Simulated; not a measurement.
Potential energy curve for OH, doublet.

CASSCF(7,5)/cc-pVDZ.

The active space was taken from AVAS on the full valence shells. The lowest solution found at each distance is kept, so the active orbitals can change their character along the curve. Natural occupation numbers of the active orbitals:

| R / Å | occupations |
|---|---|
| 0.73 | 2.00 2.00 1.99 1.00 0.01 |
| 0.77 | 2.00 2.00 1.99 1.00 0.01 |
| 0.83 | 2.00 2.00 1.99 1.00 0.01 |
| 0.88 | 2.00 2.00 1.98 1.00 0.02 |
| 0.92 | 2.00 2.00 1.98 1.00 0.02 |
| 0.95 | 2.00 2.00 1.98 1.00 0.02 |
| 0.97 | 2.00 2.00 1.98 1.00 0.02 |
| 0.99 | 2.00 2.00 1.98 1.00 0.03 |
| 1.03 | 2.00 2.00 1.97 1.00 0.03 |
| 1.06 | 2.00 2.00 1.97 1.00 0.03 |
| 1.15 | 2.00 2.00 1.95 1.00 0.05 |
| 1.23 | 2.00 2.00 1.93 1.00 0.07 |
| 1.32 | 2.00 2.00 1.91 1.00 0.09 |
| 1.47 | 2.00 2.00 1.85 1.00 0.16 |
| 1.59 | 2.00 2.00 1.78 1.00 0.22 |
| 1.73 | 2.00 2.00 1.68 1.00 0.32 |
| 1.92 | 2.00 2.00 1.53 1.00 0.47 |
| 2.13 | 2.00 2.00 1.38 1.00 0.62 |
| 2.36 | 2.00 2.00 1.26 1.00 0.74 |
| 2.62 | 2.00 2.00 1.17 1.00 0.83 |
| 2.92 | 2.00 2.00 1.10 1.00 0.90 |
| 3.39 | 2.00 2.00 1.05 1.00 0.95 |
| 3.88 | 2.00 2.00 1.02 1.00 0.98 |
